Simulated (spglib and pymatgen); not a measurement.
Total pair distribution g(r) of the ideal crystal, all pairs weighted alike, broadened by a Gaussian of σ = 0.08 Å:

```
r (Å) | g(r)
      2.2 |  0.00
      2.3 |  0.01
      2.4 | ## 0.30
      2.5 | ######## 1.50
      2.6 | ######### 1.74
      2.7 | ####### 1.37
      2.8 | ######## 1.54
      2.9 | ## 0.48
      3.0 |  0.03
      3.1 |  0.00
      3.2 |  0.00
      3.3 |  0.00
      3.4 |  0.01
      3.5 | # 0.18
      3.6 | #### 0.69
      3.7 | ########## 1.92
      3.8 | ############################ 5.38
      3.9 | ############################## 5.78
      4.0 | ############# 2.48
      4.1 | ########## 1.83
      4.2 | ####### 1.26
      4.3 | # 0.24
      4.4 | # 0.14
      4.5 | # 0.20
      4.6 | # 0.18
      4.7 | ### 0.60
      4.8 | ##### 0.90
      4.9 | ## 0.46
      5.0 |  0.07
      5.1 |  0.02
      5.2 | # 0.21
      5.3 | #### 0.72
      5.4 | ##### 0.93
      5.5 | ####### 1.33
      5.6 | ######## 1.57
      5.7 | #### 0.76
      5.8 | # 0.15
      5.9 |  0.06
      6.0 | ### 0.53
```

**Question.** To which candidate does the pair distribution belong?
A) CsSc3F10, Pmma (No. 51), a = 8.1268 Å, b = 7.5930 Å, c = 6.8306 Å, α = β = γ = 90.00°
B) Na3ScBr6, P-31c (No. 163), a = b = 7.2385 Å, c = 13.1410 Å, α = β = 90.00°, γ = 120.00°
C) CsPbBr3, Pnma (No. 62), a = 8.4538 Å, b = 11.8789 Å, c = 8.1011 Å, α = β = γ = 90.00°
D) Cs3Sc2Br9, P6₃/mmc (No. 194), a = b = 7.7546 Å, c = 19.4394 Å, α = β = 90.00°, γ = 120.00°

**Answer.** D, Cs3Sc2Br9, P6₃/mmc (No. 194), a = b = 7.7546 Å, c = 19.4394 Å, α = β = 90.00°, γ = 120.00°

Other candidates: CsPbBr3, DFT-relaxed, Materials Project mp-567629; CsSc3F10, DFT-relaxed, Materials Project mp-1213153; Na3ScBr6, DFT-relaxed, Materials Project mp-29417.

Coordinates from mp-1213834 of the Materials Project (computed, not measured). Worked out with spglib and pymatgen to 0.01 Å.
